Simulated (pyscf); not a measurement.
Thermochemistry of product channels of H₂Al–PH₂ + H• on the doublet surface, in kcal/mol, from ωB97M-D3(BJ)/def2-TZVP energies (ideal gas, 1 atm, RRHO with modes under 100 cm⁻¹ raised to 100, one conformer, R ln 2 for rigid chiral ones). Optimised with ωB97X-D3(BJ)/def2-SVP in PySCF.

```json
[
 {"products": "PH₂• + AlH [singlet] + H₂", "ΔE": "+16.0", "ΔH(298 K)": "+15.6", "ΔG(600 K)": "-3.9", "ΔG(900 K)": "-13.0"},
 {"products": "H₂Al–PH• + H₂", "ΔE": "-20.4", "ΔH(298 K)": "-19.6", "ΔG(600 K)": "-22.8", "ΔG(900 K)": "-24.2"},
 {"products": "[HAl–PH₂]• + H₂", "ΔE": "-20.6", "ΔH(298 K)": "-18.8", "ΔG(600 K)": "-21.8", "ΔG(900 K)": "-23.0"},
 {"products": "PH₂• + AlH₃", "ΔE": "-14.0", "ΔH(298 K)": "-13.0", "ΔG(600 K)": "-16.2", "ΔG(900 K)": "-16.9"},
 {"products": "PH [triplet] + AlH₂• + H₂", "ΔE": "+49.1", "ΔH(298 K)": "+47.6", "ΔG(600 K)": "+26.7", "ΔG(900 K)": "+16.7"},
 {"products": "PH₃ + AlH₂•", "ΔE": "-12.5", "ΔH(298 K)": "-10.1", "ΔG(600 K)": "-13.8", "ΔG(900 K)": "-14.5"}
]
```

The channel to PH₂• + AlH [singlet] + H₂ turns favourable between 298 and 1200 K (ΔG from +5.8 kcal/mol to -21.7 kcal/mol).

These are energies of the channels, which say nothing of barriers.
